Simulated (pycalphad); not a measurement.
**Phase fractions of Mg-0.5206Al-6.255Cu-0.7166Cr (wt.%)**

Source of the numbers: pycalphad with the COST 507 light-alloy database (1999); pressure 1 atm. No gas phase is included, though pure Mg would boil below 1377 °C. These are 1990s assessments: newer ones move some temperatures and phases. The system is extrapolated from its subsystems; higher-order compounds may be missing. Amounts are mole fractions of atoms. Diffusion is slow at the low end, where real alloys seldom reach equilibrium.

```csv
T (°C),LIQUID,BCC_A2,HCP_A3,CUMG2,LAVES_C15,ALCR2
1377,0.998,0.002,-,-,-,-
1327,0.998,0.002,-,-,-,-
1277,0.997,0.003,-,-,-,-
1227,0.997,0.003,-,-,-,-
1177,0.997,0.003,-,-,-,-
1127,0.997,0.003,-,-,-,-
1077,0.997,0.003,-,-,-,-
1027,0.996,0.004,-,-,-,-
977,0.996,0.004,-,-,-,-
927,0.996,0.004,-,-,-,-
877,0.996,0.004,-,-,-,-
827,0.996,0.004,-,-,-,-
777,0.996,0.004,-,-,-,-
727,0.996,0.004,-,-,-,-
677,0.996,0.004,-,-,-,-
627,0.996,0.004,-,-,-,-
577,0.319,0.004,0.677,-,-,-
527,0.196,0.004,0.800,-,-,-
477,-,0.004,0.930,0.048,0.018,-
427,-,0.004,0.929,0.048,0.019,-
377,-,0.004,0.929,0.048,0.019,-
327,-,0.004,0.928,0.048,0.019,-
277,-,0.004,0.928,0.049,0.019,-
227,-,-,0.925,0.055,0.015,0.005
177,-,-,0.925,0.055,0.015,0.005
127,-,-,0.925,0.055,0.015,0.005
77,-,-,0.925,0.056,0.014,0.005
```

Database names, with the compositions (at.%) that they take in these runs: CUMG2: Mg 67 Cu 33; LAVES_C15: Cu 45-47 Mg 33 Al 19-22; ALCR2: Cr 67 Al 33. BCC_A2 is bcc; HCP_A3 is hcp.
